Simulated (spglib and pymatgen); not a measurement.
**FeAg2SnS4: one structure**

```
CELL_PARAMETERS angstrom
     -2.80155     2.80155     5.93753
      2.80155    -2.80155     5.93753
      2.80155     2.80155    -5.93753
ATOMIC_POSITIONS crystal
  Fe 0.00000 0.00000 0.00000
  Ag 0.25000 0.75000 0.50000
  Ag 0.75000 0.25000 0.50000
  Sn 0.50000 0.50000 0.00000
  S  0.87998 0.87998 0.53110
  S  0.12002 0.65112 0.00000
  S  0.34888 0.34888 0.46890
  S  0.65112 0.12002 0.00000
```

### Question
Convert this structure to an XYZ file.

### Answer

```xyz
8
Lattice="-2.8016 2.8016 5.9375 2.8016 -2.8016 5.9375 2.8016 2.8016 -5.9375" Properties=species:S:1:pos:R:3 pbc="T T T"
Fe     0.0000     0.0000     0.0000
Ag     2.8016     0.0000     2.9688
Ag     0.0000     2.8015     2.9688
Sn     0.0000     0.0000     5.9375
S      1.4879     1.4879     7.2964
S      1.4879    -1.4879     4.5787
S      1.3136     1.3136     1.3589
S     -1.4879     1.4879     4.5787
```

Structure: Materials Project mp-20002, relaxed with DFT. By spglib and pymatgen, symprec 0.01 Å.
